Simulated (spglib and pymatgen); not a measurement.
## La(SiPt)$_{2}$: one structure

This cell was written in a non-standard basis with a shifted origin.

```
CELL_PARAMETERS angstrom
      4.30594    -4.30594     9.86875
      4.30594     0.00000     0.00000
      0.00000     4.30594     0.00000
ATOMIC_POSITIONS crystal
  La 0.60679 0.96064 0.88080
  La 0.09469 0.97274 0.86870
  Pt 0.35074 0.71669 0.62475
  Pt 0.73028 0.33715 0.50429
  Pt 0.35074 0.21669 0.12475
  Pt 0.97120 0.59623 0.24521
  Si 0.85074 0.71669 0.62475
  Si 0.85074 0.21669 0.12475
  Si 0.47890 0.58853 0.25291
  Si 0.22258 0.34485 0.49659
```

Task: Determine the space group and list the independent atoms.

Result: Tetragonal, point group 4/mmm, Pearson symbol tP10; the primitive cell holds 10 atoms. Sites, in one of the equivalent choices of origin:

Space group P4/nmm, origin choice 1 (No. 129); a = b = 4.3059 Å, c = 9.8688 Å, α = β = γ = 90.00°

```tsv
atom	site	symmetry	x	y	z
La	2c	4mm	0.0000	0.5000	0.2560
Si	2b	-4m2	0.5000	0.5000	0.5000
Si	2c	4mm	0.5000	0.0000	0.1282
Pt	2a	-4m2	0.0000	0.0000	0.0000
Pt	2c	4mm	0.5000	0.0000	0.3795
```

The structure is the DFT-relaxed one (GGA, GGA+U or r2SCAN) of Materials Project entry mp-1080606. Worked out with spglib and pymatgen to 0.01 Å.
